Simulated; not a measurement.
# What HfGeO3 (built on the sites of a database entry of TiPbO3) distorts into

Which phase does HfGeO3 (built on the sites of a database entry of TiPbO3) fall into along its unstable mode, and how much energy does it gain?

Main program and level: unnamed code; DFT PBEsol, scalar-relativistic, plane waves, PAW.

The structure was built from a prototype and need not be the compound's stable phase.

### 1. Set-up

It takes space group Pm-3m (No. 221, cubic). The conventional cell has a = 4.065 Å, b = 4.065 Å, c = 4.065 Å, α = 90.00°, β = 90.00°, γ = 90.00°. Nearest to Hf lie 6 O at 2.03 Å. Nearest to Ge lie 12 O at 2.87 Å. O has 2 Hf at 2.03 Å nearest. Farther neighbours and most contacts between anions are not listed.

### 2. The dispersion

The cell comes from relaxations at this level that are not shown. Stability and thermal properties need the whole zone. Linear response on a 2×2×2 q mesh gives force constants as far as a supercell of that size would, and the tensors from the zone-centre run are typed in so that the long-range dipole term is interpolated apart.

The input, input.yaml:

```yaml
crystal:
  lattice:
    - [4.0652779879, 0.0, 0.0]
    - [0.0, 4.0652779879, 0.0]
    - [0.0, 0.0, 4.0652779879]
  atoms:
    - { symbol: Hf, position: [0.5, 0.5, 0.5] }
    - { symbol: Ge, position: [0.0, 0.0, 0.0] }
    - { symbol: O, position: [0.0, 0.5, 0.5] }
    - { symbol: O, position: [0.5, 0.0, 0.5] }
    - { symbol: O, position: [0.5, 0.5, 0.0] }
kpoints:
  mp_grid: { grid: [6, 6, 6] }
hamiltonian:
  xc: pbesol
scf:
  occupations: { method: fixed }
output:
  eigenvalues: true
phonons:
  method: dfpt
  qmesh: [2, 2, 2]
  temperatures: { t_max: 1000, t_step: 50 }
  qpath:
    path:
      - [[0.0, 0.0, 0.0], [0.0, 0.5, 0.0], [0.5, 0.5, 0.0], [0.0, 0.0, 0.0], [0.5, 0.5, 0.5], [0.0, 0.5, 0.0]]
      - [[0.5, 0.5, 0.5], [0.5, 0.5, 0.0]]
    npoints: 10
  non_analytic_term:
    high_frequency_dielectric_tensor: [[8.3579, 0.0, 0.0], [0.0, 8.3579, 0.0], [0.0, 0.0, 8.3579]]
    born_effective_charges:
      - { species: Hf, tensor: [[5.5765, 0.0, 0.0], [0.0, 5.5765, 0.0], [0.0, 0.0, 5.5765]] }
      - { species: Ge, tensor: [[4.5159, 0.0, 0.0], [0.0, 4.5159, 0.0], [0.0, 0.0, 4.5159]] }
      - { species: O, tensor: [[-4.7441, 0.0, 0.0], [0.0, -2.6742, 0.0], [0.0, 0.0, -2.6742]] }
      - { species: O, tensor: [[-2.6742, 0.0, 0.0], [0.0, -4.7441, 0.0], [0.0, 0.0, -2.6742]] }
      - { species: O, tensor: [[-2.6742, 0.0, 0.0], [0.0, -2.6742, 0.0], [0.0, 0.0, -4.7441]] }
    source: "zone-centre run at this cell"
```

On the command line:

```console
> dft run input.yaml --threads 4 --pin off --max-ram 7168MiB --backend cpu --events-out ev --progress --plain --runs-dir out
```

Numbers of over 12 decimals in the logs are rounded to 6 here.

What it wrote:

```text
Engine: dft, aarch64-unknown-linux-gnu
Pseudopotentials: kind: paw
Pseudopotential: Hf, paw, valence charge 26, recommended cutoff 420 eV (normal), Hf.paw
Pseudopotential: Ge, paw, valence charge 14, recommended cutoff 420 eV (normal), Ge.paw
Pseudopotential: O, paw, valence charge 6, recommended cutoff 420 eV (normal), O.paw
Functional definition: PBEsol
  exchange = pbesol_x
  correlation = pbesol_c
Crystal: 5 atoms, lattice volume = 67.185 Å³
Basis set: ecut = 420 eV, 1357 PW (Γ), exchange–correlation on 60×60×60 points (8 copies of the dense FFT grid, shifted against one another)
Bands: 35, of which v1, the nominal top of the filled ones, is band 29 counted from 1 (28 counted from 0)
Symmetry: 48 space group operations
k-points: 20 of 216
Non-local potential: Hf, projectors of the file, l = 0: 3, l = 1: 2, l = 2: 2, l = 3: 3
Non-local potential: Ge, projectors of the file, l = 0: 2, l = 1: 2, l = 2: 3, l = 3: 1
Non-local potential: O, projectors of the file, l = 0: 2, l = 1: 2, l = 2: 1
PAW form: soft (Blöchl's): semilocal exchange-correlation on the pseudo side does not see the compensation charge
PAW frozen core: Hf, regenerated for the run's functional, and the local potential with it (the file was generated under x = pbe(κ = 0.804, μ = 0.219515), c = pbe(β = 0.066725))
PAW frozen core: Ge, regenerated for the run's functional, and the local potential with it (the file was generated under x = pbe(κ = 0.804, μ = 0.219515), c = pbe(β = 0.066725))
PAW frozen core: O, regenerated for the run's functional, and the local potential with it (the file was generated under x = pbe(κ = 0.804, μ = 0.219515), c = pbe(β = 0.066725))
PAW one-centre angular grid: Hf, 590 points (default); XC on 64 Gauss nodes
PAW one-centre angular grid: Ge, 590 points (default); XC on 64 Gauss nodes
PAW one-centre angular grid: O, 110 points (default); XC on 64 Gauss nodes
Initial density: superposition of atomic densities (neutral atoms: chi_scale 0, normalization atom), corrected by the library's trained network
Initial wavefunctions: pseudopotential atomic-orbital guess
Functional: x = pbesol(κ = 0.804, μ = 0.123457), c = pbesol(β = 0.046)
SCF iter   1: F=—  HF=-21537.120588 eV  |F-HF|=—  |Δ(HF+E_count)|=         —  Δρ=1.34e-2  dr2=1.13e-1  ethr=1.77e-3  ⟨swp⟩=4.0  Hψ=2144  notcnv=0  defer=55
preconditioner: auto → Resta (q_TF=auto, 2.662 Å⁻¹)  ε∞=4.8  [insulator: Δε(μ)=1.440 eV  Ē_g=17.462 eV  n_scr=18 (ndim 8)  ℏωp=33.9 eV  f_vac=0.008  ε∞_Penn≈4.8]
SCF iter   2: F=—  HF=-21537.092047 eV  |F-HF|=—  |Δ(HF+E_count)|=   2.85e-2  Δρ=3.60e-3  dr2=1.91e-2  ethr=1.95e-4  ⟨swp⟩=2.0  Hψ=1102  notcnv=0  defer=70
SCF iter   3: F=—  HF=-21537.087493 eV  |F-HF|=—  |Δ(HF+E_count)|=   4.55e-3  Δρ=2.12e-3  dr2=6.07e-3  ethr=3.30e-5  ⟨swp⟩=2.3  Hψ=866  notcnv=0  defer=72
SCF iter   4: F=—  HF=-21537.085410 eV  |F-HF|=—  |Δ(HF+E_count)|=   2.08e-3  Δρ=5.32e-4  dr2=1.38e-4  ethr=1.05e-5  ⟨swp⟩=2.8  Hψ=1163  notcnv=0  defer=71
SCF iter   5: F=—  HF=-21537.085297 eV  |F-HF|=—  |Δ(HF+E_count)|=   1.12e-4  Δρ=1.98e-4  dr2=1.42e-5  ethr=2.38e-7  ⟨swp⟩=2.0  Hψ=1202  notcnv=0  defer=62
SCF iter   6: F=—  HF=-21537.085311 eV  |F-HF|=—  |Δ(HF+E_count)|=   1.38e-5  Δρ=9.08e-5  dr2=3.87e-6  ethr=2.45e-8  ⟨swp⟩=2.0  Hψ=1224  notcnv=0  defer=28
SCF iter   7: F=—  HF=-21537.085307 eV  |F-HF|=—  |Δ(HF+E_count)|=   4.41e-6  Δρ=2.60e-5  dr2=3.05e-7  ethr=6.67e-9  ⟨swp⟩=2.0  Hψ=1199  notcnv=0  defer=28
SCF iter   8: F=—  HF=-21537.085307 eV  |F-HF|=—  |Δ(HF+E_count)|=   1.95e-7  Δρ=8.00e-6  dr2=3.13e-8  ethr=5.26e-10  ⟨swp⟩=2.0  Hψ=1191  notcnv=0  defer=28
SCF iter   9: F=—  HF=-21537.085307 eV  |F-HF|=—  |Δ(HF+E_count)|=   2.56e-8  Δρ=1.64e-6  dr2=1.47e-9  ethr=5.40e-11  ⟨swp⟩=2.0  Hψ=1183  notcnv=0  defer=28
SCF iter  10: F=—  HF=-21537.085307 eV  |F-HF|=—  |Δ(HF+E_count)|=   2.04e-9  Δρ=4.71e-7  dr2=1.49e-10  ethr=2.53e-12  ⟨swp⟩=2.0  Hψ=1185  notcnv=0  defer=28
SCF iter  11: F=—  HF=-21537.085307 eV  |F-HF|=—  |Δ(HF+E_count)|=  6.55e-11  Δρ=2.53e-7  dr2=3.19e-11  ethr=1.00e-12  ⟨swp⟩=2.5  Hψ=1166  notcnv=0  defer=28
SCF iter  12: F=-21537.085307 eV  HF=-21537.085307 eV  |F-HF|=3.64e-12  |Δ(HF+E_count)|=  3.64e-12  Δρ=1.13e-7  dr2=7.42e-12  ethr=1.00e-12  ⟨swp⟩=10.2  Hψ=3507  notcnv=0
SCF 1 converged in 12 iterations: F = -21537.085307 eV  dr2 = 7.42e-12
  greatest PAW one-centre occupation: 0.999 electrons in one spin orbital (limit 2), on the Hf atom at site 0 (counted from 0), in its partial waves of l = 0
NSCF: frozen V_eff on 20 k-points
NSCF: frozen V_eff on 64 k-points
DFPT response loops at q = (0, 0, 0) (fractional): preconditioner auto → Resta (q_TF=auto, 2.662 Å⁻¹)  ε∞=6.4 (no band partly filled); β = 1.00, the filter's whole step (`scf.mixing.beta` (0.50) is not read by the response loops at its default; to damp them type it under 1.00, their step now; it binds the ground state too); Broyden in place of MSR1
NSCF: frozen V_eff on 128 k-points
DFPT response loops at q = (0, 0, -0.5) (fractional): mixed as the last ones told, above
NSCF: frozen V_eff on 128 k-points
DFPT response loops at q = (0, -0.5, -0.5) (fractional): mixed as the last ones told, above
NSCF: frozen V_eff on 128 k-points
DFPT response loops at q = (-0.5, -0.5, -0.5) (fractional): mixed as the last ones told, above
SCF converged after 12 iterations
Free energy (F): -21537.085307 eV
Harris-Foulkes:  -21537.085307 eV  (|F-HF|=3.64e-12)
Internal energy: -21537.085307 eV  (E = F + TS)
E sigma→0 (E₀):  -21537.085307 eV
Fermi energy:    9.991545 eV
--- Per-component energies (eV) ---
  E_band       = -235.681358
  E_kinetic    = 1051.481883
  E_local      = -9439.925973  (includes V_loc(G=0)·N_el)
  E_nonlocal   = -678.545209
  E_hartree    = 4213.320150
  E_xc         = -589.093276
  E_vxc        = -608.001072  (∫ρ·V_xc dr)
  E_paw        = -9236.309584  (= ΣΔE_a)
  E_vpaw       = 1012.660924  (= ΣTr[D̂ρ^β])
  E_aug_tail   = 0.007872  (compensation charges beyond the density's cutoff)
  E_ewald      = -6860.296062
  E_core_change = 2.274892  (= ΣΔE_core)
  E_smearing   = -0.000000  (= −TS)
  E_closure    = 0.000000  (closes the sum)
  Σ components = -21537.085307   (vs F -21537.085307, Δ=0.00e0)
--- Band table (eV; the first three rows and the last of 20) ---
  k-point 0: bands = [... 25 lower, 9.0336, 9.6767, 9.6767, 9.6767, 14.3249, 14.3249, 14.3249, 14.6373, ... 2 higher]
  k-point 1: bands = [... 25 lower, 8.9211, 8.9827, 9.6272, 9.6272, 13.7781, 14.3077, 14.3077, 14.3747, ... 2 higher]
  k-point 2: bands = [... 25 lower, 8.7085, 9.0509, 9.6176, 9.6176, 12.3232, 13.9620, 13.9620, 14.4788, ... 2 higher]
  k-point 19: bands = [... 25 lower, 5.9140, 9.9915, 9.9915, 9.9915, 14.2939, 14.2939, 14.2939, 18.5466, ... 2 higher]
--- Phonons (Γ-DFPT): 4 representative perturbations + reference (Σ response iterations 14) ---
  ASR residual: 8.190e-5 → 0.000e0 eV/Å²; symmetrization residual: 4.897e-6 eV/Å²
  ASR residual per site (eV/Å²): 7.33e-7 1.81e-5 8.19e-5 8.19e-5 8.19e-5
  Γ frequencies (cm⁻¹): -235.41 -235.41 -235.41 -156.25 -156.25 -156.25 0.00 0.00 0.00 135.22 135.22 135.22 634.88 634.88 634.88
--- Phonons (arbitrary-q DFPT): 4 irreducible q on the 2×2×2 mesh ---
  q = [0.0000, 0.0000, 0.0000] (star 1, of the zone-centre solve; hermiticity 4.50e-7, symmetrization 3.29e-12): -235.41 -235.41 -235.41 -156.25 -156.25 -156.25 -0.00 -0.00 -0.00 135.22 135.22 135.22 634.88 634.88 634.88
  q = [0.0000, 0.0000, -0.5000] (star 3, 9 solved perturbations in 504 linear systems a pass and spin channel, the states on 64 of 216 k-point pairs; hermiticity 3.24e-7, symmetrization 1.38e-12): -167.67 -167.67 -139.79 -139.79 -123.68 84.78 84.78 122.36 164.63 174.74 174.74 306.74 632.35 632.35 822.26
  q = [0.0000, -0.5000, -0.5000] (star 3, 9 solved perturbations in 504 linear systems a pass and spin channel, the states on 64 of 216 k-point pairs; hermiticity 8.97e-8, symmetrization 2.85e-13): -268.75 -209.87 -209.87 -100.45 77.50 136.33 136.33 147.60 147.60 255.93 255.93 328.74 630.05 704.53 869.91
  q = [-0.5000, -0.5000, -0.5000] (star 1, 4 solved perturbations in 184 linear systems a pass and spin channel, the states on 64 of 216 k-point pairs; hermiticity 2.30e-7, symmetrization 2.24e-12): -265.55 -265.55 -265.55 -170.47 -170.47 -170.47 215.42 215.42 215.42 300.83 300.83 300.83 696.71 696.71 900.21
  sum rule: each row above includes the acoustic sum rule's correction from the zone centre's row sums; it moved no ω² by more than (1.18 cm⁻¹)²
  mesh force constants: q→R imaginary residual 8.76e-18; ASR residual 8.190e-5 → 0.000e0 eV/Å²; symmetrization residual 5.329e-14 eV/Å²
  interpolated dispersion: 63 rows × 15 modes
  density of states and harmonic sums: on the 16×16×16 q-mesh, interpolated from the force constants of a 2×2×2 supercell (with the dipole–dipole term of supplied tensors)
  largest difference from the sums on the solved wave vectors: F 5.54e-3 eV, S 1.38e-5 and C_V 1.15e-5 eV/K
  zero-point energy: 0.209887 eV/cell   skipped modes (ω ≤ 0): 875, of them read as no rigid motion or as one in doubt: 872 (5.294e0 modes/cell left out, lowest -268.75 cm⁻¹)   left out of the sums: 3.53e-1 of the cell's modes: C_V's classical limit lies that fraction below 3 k_B per atom; for a crystal, a wire or a layer, F and S can be off by more, and a phonons.interpolated_qmesh denser along its periods is the remedy for the sampling
```

It took 2 min on 4 threads of Arm Neoverse V1, shared host; peak memory 0.79 GiB; 7.8 min of CPU time.

Reading the cycles: dr2 is the Hartree energy of the density residual (eV), the measure of convergence; HF is the Harris–Foulkes estimate of the energy, which meets the free energy F at convergence.

Numbers from this step:

- gap on the k-mesh: 1.454 eV
- volume per atom: 13.44 Å³
- sum-rule residual before enforcement: 8.19e-5 eV/Å²
- lowest frequency on the path: -268.7 cm⁻¹
- point group: m-3m
- highest frequency on the path or at a solved wavevector: 900.2 cm⁻¹
- highest optical mode at the zone centre (no LO-TO term): 634.9 cm⁻¹
- lowest optical zone-centre mode: -235.4 cm⁻¹
- lowest mode on the q mesh (acoustic modes at Γ apart): -268.8 cm⁻¹

Frequencies (cm⁻¹) solved at each irreducible wavevector; negative means imaginary. Frequencies by wavevector, by row:

```csv
q in reciprocal lattice units,star,mode 1,mode 2,mode 3,mode 4,mode 13,mode 14,mode 15
0 0 0,1,-235.4,-235.4,-235.4,-156.2,634.9,634.9,634.9
0 0 -0.5,3,-167.7,-167.7,-139.8,-139.8,632.4,632.4,822.3
0 -0.5 -0.5,3,-268.8,-209.9,-209.9,-100.5,630,704.5,869.9
-0.5 -0.5 -0.5,1,-265.6,-265.6,-265.6,-170.5,696.7,696.7,900.2
```

Interpolated from a 2×2×2 q mesh, rough between the solved points, with the LO-TO term (at Γ the limit along the path; where Γ stands inside the path, tables give the limit on arrival). Phonon branches along the path, in cm⁻¹:

```
    point  branch 1  branch 2  branch 3  branch 4  branch 12  branch 13  branch 14  branch 15
        Γ      -235      -235      -156      -156        280        635        635        726
  halfway      -210      -210      -141      -127        293        634        634        774
        X      -168      -168      -140      -140        307        632        632        822
  halfway      -230      -184      -181      -142        322        631        678        838
        M      -269      -210      -210      -100        329        630        704        870
  halfway      -230      -182      -182      -143        312        633        668        796
        Γ      -235      -235      -156      -156        280        635        635        726
  halfway      -216      -216      -201      -133        316        668        668        815
        R      -266      -266      -266      -170        301        697        697        900
  halfway      -227      -226      -191      -159        320        667        682        853
        X      -168      -168      -140      -140        307        632        632        822
jump to R      -266      -266      -266      -170        301        697        697        900
  halfway      -267      -227      -227      -150        315        671        701        880
        M      -269      -210      -210      -100        329        630        704        870
```

Symmetry leaves 4 wavevectors to solve. The lowest mode among them, the acoustic zeros apart, lies at q = (0, -0.5, -0.5) and is imaginary, 268.8i cm⁻¹, so the energy falls along it.

### 3. The mode frozen in, largest atomic shift 0 Å

The mode followed lies at q = (-0.5, -0.5, -0.5) with frequency 265.6i cm⁻¹ and is 3-fold degenerate, one of the unstable modes though not the softest. At small amplitude the distorted cell has space group no. 167 by a symmetry search on the positions. The undistorted cell that holds it gives the zero of energy on the same k mesh.

System of this step: HfGeO3 (built on the sites of a database entry of TiPbO3). It takes space group Pm-3m (No. 221, cubic). Conventional cell: a = 4.065 Å, b = 4.065 Å, c = 4.065 Å, α = 90.00°, β = 90.00°, γ = 90.00°. Nearest to Hf lie 6 O at 2.03 Å. Nearest to Ge lie 12 O at 2.87 Å. Nearest to O lie 2 Hf at 2.03 Å. Farther neighbours and most contacts between anions are not listed.

The input, input.yaml:

```yaml
crystal:
  lattice:
    - [4.0652779879, 4.0652779879, 0.0]
    - [4.0652779879, 0.0, 4.0652779879]
    - [4.0652779879, 0.0, -4.0652779879]
  atoms:
    - { symbol: Hf, position: [0.5, 0.25, 0.75] }
    - { symbol: Hf, position: [0.5, 0.75, 0.25] }
    - { symbol: Ge, position: [0.0, 0.5, 0.5] }
    - { symbol: Ge, position: [0.0, 0.0, 0.0] }
    - { symbol: O, position: [0.5, 0.0, 0.5] }
    - { symbol: O, position: [0.5, 0.5, 0.0] }
    - { symbol: O, position: [0.0, 0.0, 0.5] }
    - { symbol: O, position: [0.0, 0.5, 0.0] }
    - { symbol: O, position: [0.5, 0.5, 0.5] }
    - { symbol: O, position: [0.5, 0.0, 0.0] }
kpoints:
  mp_grid: { grid: [6, 6, 6] }
hamiltonian:
  xc: pbesol
scf:
  occupations: { method: gaussian, width: 0.02 }
output:
  forces: true
  stress: true
  eigenvalues: true
```

What it wrote:

```text
[...]
Crystal: 10 atoms, lattice volume = 134.370 Å³
Basis set: ecut = 420 eV, 2685 PW (Γ), exchange–correlation on 80×80×80 points (8 copies of the dense FFT grid, shifted against one another)
Bands: 70, of which v1, the nominal top of the filled ones, is band 58 counted from 1 (57 counted from 0)
Symmetry: 96 space group operations
[...]
k-points: 16 of 216
[...]
k-point 0: bands = [... 54 lower, 9.6763, 9.9913, 9.9913, 9.9913, 14.2939, 14.2939, 14.2939, 14.3249, ... 5 higher]
  k-point 1: bands = [... 54 lower, 9.4249, 9.8594, 9.8594, 9.9199, 13.7062, 13.9068, 14.1813, 14.1813, ... 5 higher]
  k-point 2: bands = [... 54 lower, 9.2542, 9.5158, 9.5158, 9.7315, 12.5959, 12.6895, 14.0053, 14.0053, ... 5 higher]
  k-point 15: bands = [... 54 lower, 9.2436, 9.3666, 9.4552, 9.7494, 12.0435, 12.9584, 12.9974, 13.4952, ... 5 higher]
[key lines of the parts left out:]
SCF converged after 9 iterations
Free energy (F): -43074.171446 eV
Fermi energy:    10.718164 eV
P = ⅓ Tr σ = -0.0065 GPa (-0.065 kbar)
```

The job ended after 3.2 s (4 threads; peak memory 0.6 GiB; 12 s of CPU time).

This step gave:

```
pressure                         : -0.006522 GPa
energy from the undistorted cell : 0 meV/atom
```

At this level the gap is 1.45 eV on the k-mesh of the self-consistent run, which can miss the band edges.

### 4. The mode frozen in, largest atomic shift 0.6 Å

The atoms are moved along the unstable eigenvector, the largest shift by 0.6 Å, with the cell fixed.

The input, input.yaml:

```yaml
crystal:
  lattice:
    - [4.0652779879, 4.0652779879, 0.0]
    - [4.0652779879, 0.0, 4.0652779879]
    - [4.0652779879, 0.0, -4.0652779879]
  atoms:
    - { symbol: Hf, position: [0.5, 0.25, 0.75] }
    - { symbol: Hf, position: [0.5, 0.75, 0.25] }
    - { symbol: Ge, position: [0.0, 0.5, 0.5] }
    - { symbol: Ge, position: [0.0, 0.0, 0.0] }
    - { symbol: O, position: [0.3956371323, 0.1043628677, 0.5] }
    - { symbol: O, position: [0.6043628677, 0.3956371323, 0.0] }
    - { symbol: O, position: [0.0, -0.1043628677, 0.5] }
    - { symbol: O, position: [0.0, 0.6043628677, 0.0] }
    - { symbol: O, position: [0.6043628677, 0.5, 0.5] }
    - { symbol: O, position: [0.3956371323, 0.0, 0.0] }
kpoints:
  mp_grid: { grid: [6, 6, 6] }
hamiltonian:
  xc: pbesol
scf:
  occupations: { method: gaussian, width: 0.02 }
output:
  forces: true
  stress: true
  eigenvalues: true
```

What it wrote:

```text
[...]
Crystal: 10 atoms, lattice volume = 134.370 Å³
Basis set: ecut = 420 eV, 2685 PW (Γ), exchange–correlation on 80×80×80 points (8 copies of the dense FFT grid, shifted against one another)
Bands: 70, of which v1, the nominal top of the filled ones, is band 58 counted from 1 (57 counted from 0)
Symmetry: 12 space group operations
[...]
k-points: 32 of 216
[...]
k-point 0: bands = [... 54 lower, 9.1470, 9.5228, 9.6277, 10.3343, 14.1441, 14.1441, 14.1530, 14.2255, ... 5 higher]
  k-point 1: bands = [... 54 lower, 9.2604, 9.2604, 9.8678, 10.3792, 13.6064, 14.3789, 14.3789, 14.4424, ... 5 higher]
  k-point 2: bands = [... 54 lower, 9.1715, 9.1715, 10.0930, 10.4662, 12.9387, 13.2890, 14.8905, 14.8905, ... 5 higher]
  k-point 31: bands = [... 54 lower, 9.0231, 9.0231, 9.8794, 9.8794, 13.4494, 13.4494, 14.1754, 14.1754, ... 5 higher]
[key lines of the parts left out:]
SCF converged after 8 iterations
Free energy (F): -43076.044761 eV
Fermi energy:    11.624755 eV
P = ⅓ Tr σ = -10.1590 GPa (-101.590 kbar)
```

It took 5.1 s on 4 threads; peak memory 0.67 GiB.

Numbers from this step:

| Property | Result |
| --- | --- |
| pressure | -10.16 GPa |
| gap on the k-mesh | 2.053 eV |
| energy from the undistorted cell | -187.3 meV/atom |

The energy, extrapolated to zero smearing, is -187.33 meV/atom against the undistorted cell.

The run ends at a pressure of -10.16 GPa, with forces up to 0.058 eV/Å.

### 5. Energy along the mode, all amplitudes (two of the runs are shown above)

An imaginary frequency means negative curvature, so the energy should fall and then rise again as anharmonic terms take over.

This step gave:

- depth at the lowest point sampled: 187.3 meV/atom
- largest atomic shift at that point: 0.6 Å

The energy from the parent by largest atomic shift:

| largest atomic shift (Å) | energy from the parent (meV/atom) |
| --- | --- |
| 0.000 | 0 |
| 0.040 | -1.98 |
| 0.080 | -7.84 |
| 0.140 | -23.3 |
| 0.220 | -53.7 |
| 0.320 | -101 |
| 0.450 | -159 |
| 0.600 | -187 |

Displacement at unit largest shift by atom:

| atom | x (Å) | y (Å) | z (Å) | size |
| --- | --- | --- | --- | --- |
| Hf1 | 0.000 | 0.000 | 0.000 | 0.000 |
| Hf2 | 0.000 | 0.000 | 0.000 | 0.000 |
| Ge3 | 0.000 | 0.000 | 0.000 | 0.000 |
| Ge4 | 0.000 | 0.000 | 0.000 | 0.000 |
| O5 | 0.000 | -0.707 | 0.707 | 1.000 |
| O6 | 0.000 | 0.707 | -0.707 | 1.000 |
| O7 | -0.707 | 0.000 | -0.707 | 1.000 |
| O8 | 0.707 | 0.000 | 0.707 | 1.000 |
| O9 | 0.707 | 0.707 | 0.000 | 1.000 |
| O10 | -0.707 | -0.707 | 0.000 | 1.000 |

The lowest of the steps tried is the last one, at 0.6 Å, 187 meV/atom below the parent; the bottom of the well need not coincide with a step.

(Part 1 of 2 ends here.)

[Logs are printed without paths, hosts, clocks, repeated set-up lines and the standing remarks that a program may print on its own settings, such as how far it seeks lower states.]

[Hosts, paths, dates, database ids (printed as entryN), source tags and the programs' standing remarks are cut or masked in the printed files.]
